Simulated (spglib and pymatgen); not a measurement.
## TmAsS in Pnma

```cif
data_As4S4Tm4
_chemical_formula_sum 'Tm4 As4 S4'
_space_group_name_H-M_alt 'Pnma'
_space_group_IT_number 62
_space_group_name_Hall '-P 2ac 2n'
_cell_length_a 16.73250
_cell_length_b 3.77069
_cell_length_c 3.79199
_cell_angle_alpha 90.000
_cell_angle_beta 90.000
_cell_angle_gamma 90.000
loop_
_atom_site_label
_atom_site_type_symbol
_atom_site_symmetry_multiplicity
_atom_site_Wyckoff_symbol
_atom_site_fract_x
_atom_site_fract_y
_atom_site_fract_z
_atom_site_occupancy
Tm1 Tm 4 c 0.35413 0.25000 0.26263 1
As1 As 4 c 0.00089 0.75000 0.27416 1
S1 S 4 c 0.18738 0.25000 0.26013 1
```

Question: Do the factor-group analysis of the Γ-point phonons.

Answer: Point group mmm, 12 atoms in the primitive cell, 36 modes. Γ = 6Ag + 3B1g + 6B2g + 3B3g + 3Au + 6B1u + 3B2u + 6B3u. Acoustic: B1u + B2u + B3u. IR active: 5B1u + 2B2u + 5B3u. Raman active: 6Ag + 3B1g + 6B2g + 3B3g. Silent: 3Au. (Labels as in phonopy's character tables, standard setting.)

Coordinates from mp-1102079 of the Materials Project (computed, not measured). Analysis: spglib and pymatgen, 0.01 Å.
